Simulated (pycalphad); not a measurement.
All values are pycalphad results on the COST 507 light-alloy database (1999) (1 atm), not direct measurements. The data set is of 1999 and partly superseded. Phase fractions are per mole of atoms.

### Question
Give the equilibrium state of Zr-86.57Sn (wt.%) at 1160 K.

### Answer
LIQUID, fraction 0.611, with 95.1 Sn wt.%; SN2ZR, fraction 0.389, with 72.2 Sn wt.%.

Database names, with the compositions (at.%) that they take in these runs: SN2ZR: Sn 67 Zr 33.
